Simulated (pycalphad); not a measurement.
All values are pycalphad results on the COST 507 light-alloy database (1999) (1 atm), not direct measurements. These are 1990s assessments: newer ones move some temperatures and phases. Phase fractions are per mole of atoms.

Problem. Give the equilibrium state of Al-0.384Mn-10.66Fe (wt.%) at 570 K.

Solution. FCC_A1, fraction 0.760, with <0.01 Mn, <0.01 Fe wt.%; AL13FE4, fraction 0.240, with 1.4 Mn, 37.6 Fe wt.%.

Problem. Give the equilibrium state of Al-0.384Mn-10.66Fe (wt.%) at 970 K.

Solution. LIQUID, fraction 0.808, with 0.15 Mn, 2.6 Fe wt.%; AL13FE4, fraction 0.192, with 1.2 Mn, 38.0 Fe wt.%.

Database names, with the compositions (at.%) that they take in these runs: AL13FE4: Al 76 Fe 23 Mn 0. FCC_A1 is fcc.
